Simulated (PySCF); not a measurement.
Gas-phase reaction: 2 AlH3.NH3 + 4 N → Al2H6 + 6 NH

Method: PySCF energies plus ideal-gas RRHO corrections (1 bar). † marks an energy on the PBE0/def2-TZVP geometry and frequencies; other levels use their own. 6-31G* has spherical d functions here. Open shells (unrestricted): N (multiplicity 4), NH (multiplicity 3); the rest are closed-shell singlets. B3LYP is the form with VWN-RPA correlation. Adducts (AlH3.NH3) have no counterpoise correction, and HF, PBE, BLYP, B3LYP and PBE0 lack dispersion. AlH3.NH3, Al2H6: computed as isolated molecules; such fragments, hydroxides, amides, oligomers or adducts are transient or little studied in the gas. The harmonic model lacks anharmonicity and excited electronic states, which grow with temperature; levels with a mode under 35 cm⁻¹ are left out.

ΔH° and ΔS° at 298 K: B3LYP/6-31G* 381 kJ, 209 J/K; BLYP/def2-TZVP† 295 kJ, 209 J/K; PBE/def2-SVP 380 kJ, 210 J/K.

With the heat capacities included, give log10 K (1 bar) at 600, 1000, 1200, 2000, 2500 K from B3LYP/6-31G*, BLYP/def2-TZVP†, PBE/def2-SVP.


```
T (K)  B3LYP/6-31G*  BLYP/def2-TZVP†  PBE/def2-SVP
-----  ------------  ---------------  ------------
600           -22.1            -14.7         -22.0
1000           -8.9             -4.4          -8.8
1200           -5.6             -1.9          -5.6
2000            0.7              2.9           0.7
2500            2.5              4.2           2.4
```
